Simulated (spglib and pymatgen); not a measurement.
Film: ScRe2, P6₃/mmc (No. 194), a = b = 5.2801 Å, c = 8.5751 Å, α = β = 90.00°, γ = 120.00°.

Substrate: Pt, Fm-3m (No. 225), a = b = c = 3.9432 Å, α = β = γ = 90.00°; face (111).

Q: Find a small coincidence cell for low-index faces of ScRe2 on Pt (111), and its misfit.

A: One answer among several that fit: lattice matching after Zur and McGill, cells up to 250 Å², about 3 % in length and 1 % in angle, strain as put on the film; geometry alone, chemistry at the interface ignored.

```csv
film face,film meshes,substrate meshes,area (Å²),side 1 (Å),side 2 (Å),angle (°),strain 1 (%),strain 2 (%)
(001),7,25,168.3,13.94,13.94,60.0,-0.2,-0.2
(100),5,35,235.6,13.94,18.28,67.6,+2.5,+1.9
(110),none,–,–,–,–,–,–,–
(101),none,–,–,–,–,–,–,–
```

Pt: Structure: Materials Project mp-126, relaxed with DFT.

Coordinates from mp-11557 of the Materials Project (computed, not measured). (spglib and pymatgen; tolerance 0.01 Å.)
